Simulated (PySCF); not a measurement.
Gas-phase reaction: CO₂ + NO → CO + NO₂

Computed with PySCF and rigid-rotor harmonic-oscillator thermochemistry at 1 bar. Table values come from the NASA 1993 polynomials. † marks an energy on the PBE0/def2-TZVP geometry and frequencies. MP2 and CCSD(T) freeze the core. Open shells (unrestricted): NO (multiplicity 2, electronic degeneracy 4), NO₂ (multiplicity 2); the rest are closed-shell singlets. Spin-orbit splitting is ignored; it lowers the true energy and changes the entropy of NO. B3LYP is the form with VWN-RPA correlation. MP2 isn't extrapolated to the basis-set limit; its ΔH°(298 K) is 228.9 kJ in def2-SVP and 224.4 kJ in def2-TZVPP. CCSD(T) isn't extrapolated to the basis-set limit; its ΔH°(298 K) is 232.8 kJ in def2-SVP and 227.1 kJ in def2-TZVPP. The harmonic model lacks anharmonicity and excited electronic states, which grow with temperature; levels with a mode under 35 cm⁻¹ are left out.

log10 K (1 bar standard state):

| T (K) | table | B3LYP/def2-TZVP† | BLYP/def2-TZVP† | CCSD(T)/def2-TZVPP† | MP2/def2-TZVPP† | r2SCAN/def2-TZVP† |
|---|---|---|---|---|---|---|
| 600 | -19.0 | -18.9 | -17.2 | -19.1 | -18.9 | -18.3 |
| 1000 | -11.1 | -11.1 | -10.1 | -11.2 | -11.1 | -10.7 |
| 1200 | -9.2 | -9.2 | -8.3 | -9.3 | -9.2 | -8.9 |
| 1400 | -7.8 | -7.8 | -7.1 | -7.9 | -7.8 | -7.5 |
| 2500 | -4.1 | -4.2 | -3.8 | -4.2 | -4.2 | -4.0 |
Ten kJ in ΔG° is worth 0.87 decades in K at 600 K and 0.21 at 2500 K.
